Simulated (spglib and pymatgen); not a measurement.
The cell below is in an arbitrary setting: basis, origin, orientation and order of atoms are not standard.

```yaml
crystal:
  lattice:
    - [6.75940, 6.35482, -1.34124]
    - [-1.36020, -3.69671, -14.04766]
    - [1.39911, 4.06129, -13.94277]
  atoms:
    - { symbol: Ba, position: [0.52282, 0.26335, 0.51216] }
    - { symbol: Ba, position: [0.66962, 0.58675, 0.54196] }
    - { symbol: Ru, position: [0.41592, 0.14844, 0.23397] }
    - { symbol: Ru, position: [0.77652, 0.70166, 0.82015] }
    - { symbol: Ru, position: [0.41592, 0.77136, 0.61105] }
    - { symbol: Ru, position: [0.42226, 0.71307, 0.16300] }
    - { symbol: Ru, position: [0.77018, 0.13703, 0.89112] }
    - { symbol: Ru, position: [0.77652, 0.07874, 0.44307] }
    - { symbol: Sn, position: [0.99284, 0.18874, 0.11675] }
    - { symbol: Sn, position: [0.25436, 0.43574, 0.60823] }
    - { symbol: Sn, position: [0.57632, 0.04010, 0.18191] }
    - { symbol: Sn, position: [0.19960, 0.04212, 0.55661] }
    - { symbol: Sn, position: [0.99284, 0.80798, 0.49751] }
    - { symbol: Sn, position: [0.34580, 0.42484, 0.02769] }
    - { symbol: Sn, position: [0.25436, 0.82250, 0.22147] }
    - { symbol: Sn, position: [0.84664, 0.42526, 0.02643] }
    - { symbol: Sn, position: [0.93808, 0.41436, 0.44589] }
    - { symbol: Sn, position: [0.19960, 0.66136, 0.93737] }
    - { symbol: Sn, position: [0.93808, 0.02760, 0.83265] }
    - { symbol: Sn, position: [0.61612, 0.81000, 0.87221] }
```

### Question
Find the space group, the conventional cell and the occupied Wyckoff positions.

### Answer
Orthorhombic, point group mmm, Pearson symbol oS40; the primitive cell holds 20 atoms. Sites, in one of the equivalent choices of origin:

Space group Cmcm (No. 63); a = 8.2348 Å, b = 26.5208 Å, c = 4.4789 Å, α = 90.00°, β = 90.00°, γ = 90.00°

```csv
atom,site,symmetry,x,y,z
Ba,4c,m2m,0.0000,0.4117,0.2500
Sn,4c,m2m,0.0000,0.1350,0.7500
Sn,8g,..m,0.1934,0.0459,0.2500
Sn,4c,m2m,0.0000,0.2498,0.2500
Sn,8g,..m,0.3096,0.1767,0.2500
Ru,8g,..m,0.3115,0.2848,0.2500
Ru,4c,m2m,0.0000,0.0380,0.7500
```

The structure is the DFT-relaxed one (GGA, GGA+U or r2SCAN) of Materials Project entry mp-1190471. Worked out with spglib and pymatgen to 0.01 Å.
